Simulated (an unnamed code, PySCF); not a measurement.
Caution: the highest occupied level lies above zero, so the state may not be bound. Caution: the restricted solution is unstable towards spin-unrestricted or complex orbitals, so a lower solution exists and this singlet may not be the ground state. This singlet lies 0.26 eV below the relaxed triplet at the level frozen-core CCSD(T)/aug-cc-pVTZ // PBE-D3(BJ)/def2-SVPD (unnamed code).

# CH$_{4}$B, SMILES `[BH-]C` (lower singlet) (charge -1, multiplicity 1)

Computed with PBE-D3(BJ)/def2-TZVPD // PBE-D3(BJ)/def2-SVPD (PySCF 2.14.0).

```json
{
  "HOMO": "2.12 eV",
  "total_energy": "-65.1785 Ha",
  "cost": "about 12 core-seconds (a rough figure)"
}
```

Bond lengths (Å): B1–C2 1.606, B1–H3 1.256, C2–H4 1.125, C2–H5 1.110, C2–H6 1.125. Angles (°): C2–B1–H3 103.7, B1–C2–H4 109.2, B1–C2–H5 118.0, B1–C2–H6 109.2, H4–C2–H5 107.3, H4–C2–H6 105.1, H5–C2–H6 107.3.
Charge -1, spin multiplicity 1.
